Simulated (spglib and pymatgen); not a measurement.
An unreduced description of a crystal follows.

```cif
data_Cl24Na4Nb4
_chemical_formula_sum 'Cl24 Na4 Nb4'
_space_group_name_H-M_alt 'P 1'
_space_group_IT_number 1
_cell_length_a 21.29044
_cell_length_b 20.45280
_cell_length_c 9.44378
_cell_angle_alpha 74.723
_cell_angle_beta 64.721
_cell_angle_gamma 137.268
loop_
_space_group_symop_operation_xyz
  'x, y, z'
loop_
_atom_site_label
_atom_site_type_symbol
_atom_site_fract_x
_atom_site_fract_y
_atom_site_fract_z
_atom_site_occupancy
Cl1 Cl 0.35631 0.66945 0.51647 1
Cl2 Cl 0.06671 0.56745 0.70267 1
Cl3 Cl 0.79151 0.54175 0.61087 1
Cl4 Cl 0.97821 0.04025 0.38607 1
Cl5 Cl 0.63151 0.69515 0.60827 1
Cl6 Cl 0.96591 0.28245 0.76977 1
Cl7 Cl 0.37481 0.62665 0.90307 1
Cl8 Cl 0.27211 0.27285 0.49727 1
Cl9 Cl 0.44481 0.19665 0.83307 1
Cl10 Cl 0.36521 0.26505 0.06337 1
Cl11 Cl 0.78231 0.03255 0.62007 1
Cl12 Cl 0.15091 0.96405 0.72187 1
Cl13 Cl 0.24341 0.91215 0.46267 1
Cl14 Cl 0.85701 0.25685 0.57157 1
Cl15 Cl 0.17961 0.32475 0.75647 1
Cl16 Cl 0.61431 0.61165 0.29217 1
Cl17 Cl 0.88601 0.05475 0.82007 1
Cl18 Cl 0.05781 0.97185 0.15577 1
Cl19 Cl 0.56601 0.98005 0.64757 1
Cl20 Cl 0.64071 0.20435 0.59907 1
Cl21 Cl 0.53701 0.18215 0.39907 1
Cl22 Cl 0.04821 0.61025 0.31607 1
Cl23 Cl 0.45711 0.95445 0.44937 1
Cl24 Cl 0.80871 0.62525 0.92697 1
Na1 Na 0.35491 0.51535 0.75987 1
Na2 Na 0.97371 0.63415 0.14107 1
Na3 Na 0.44931 0.60275 0.07807 1
Na4 Na 0.06811 0.72155 0.45927 1
Nb1 Nb 0.13961 0.16185 0.92307 1
Nb2 Nb 0.85341 0.14505 0.72607 1
Nb3 Nb 0.28341 0.07505 0.29607 1
Nb4 Nb 0.56961 0.09185 0.49307 1
```

### Question
Reduce this cell to its standard setting and name the space group.

### Answer
Monoclinic, point group 2/m, Pearson symbol mP32; the primitive cell holds 32 atoms. Sites, in one of the equivalent choices of origin:

Space group P2₁/c (No. 14); a = 6.451 Å, b = 6.897 Å, c = 19.255 Å, α = γ = 90.00°, β = 91.53°

| atom | site | symmetry | x | y | z |
|---|---|---|---|---|---|
| Na | 4e | 1 | 0.7063 | 0.1906 | 0.2535 |
| Nb | 4e | 1 | 0.2416 | 0.2850 | 0.3847 |
| Cl | 4e | 1 | 0.1150 | 0.3213 | 0.2618 |
| Cl | 4e | 1 | 0.0517 | 0.6027 | 0.0938 |
| Cl | 4e | 1 | 0.5813 | 0.4954 | 0.1567 |
| Cl | 4e | 1 | 0.3925 | 0.2459 | 0.4929 |
| Cl | 4e | 1 | 0.5432 | 0.4650 | 0.3449 |
| Cl | 4e | 1 | 0.0854 | 0.5786 | 0.4096 |

Structure: Materials Project mp-28178, relaxed with DFT. Worked out with spglib and pymatgen to 0.01 Å.
